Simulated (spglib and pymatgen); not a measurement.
```
CELL_PARAMETERS angstrom
     -4.50523     4.50523     8.02571
      4.50523    -4.50523     8.02571
      4.50523     4.50523    -8.02571
ATOMIC_POSITIONS crystal
  K  0.25000 0.25000 0.00000
  K  0.75000 0.75000 0.00000
  Sn 0.67776 0.17776 0.85552
  Sn 0.32224 0.82224 0.14448
  Sn 0.17776 0.32224 0.50000
  Sn 0.82224 0.67776 0.50000
  I  0.00000 0.00000 0.00000
  I  0.50000 0.50000 0.00000
  I  0.02330 0.52330 0.81748
  I  0.97670 0.47670 0.18252
  I  0.52330 0.70582 0.50000
  I  0.47670 0.29418 0.50000
  I  0.70582 0.20582 0.18252
  I  0.29418 0.79418 0.81748
  I  0.20582 0.02330 0.50000
  I  0.79418 0.97670 0.50000
```

Problem. Give the reciprocal lattice vectors (with 2π) and the volume of the Brillouin zone.

Solution. rows in 1/Å:
```
0.0000  0.6973  0.3914
0.6973  0.0000  0.3914
0.6973  0.6973  0.0000
```

Zone volume 0.3807 Å⁻³.

Problem. Reduce the Γ-centred 4×4×4 Monkhorst–Pack mesh by symmetry and time reversal: how many points are left?

Solution. 13 of 64.

The structure is the DFT-relaxed one (GGA, GGA+U or r2SCAN) of Materials Project entry mp-23534. (spglib and pymatgen; tolerance 0.01 Å.)
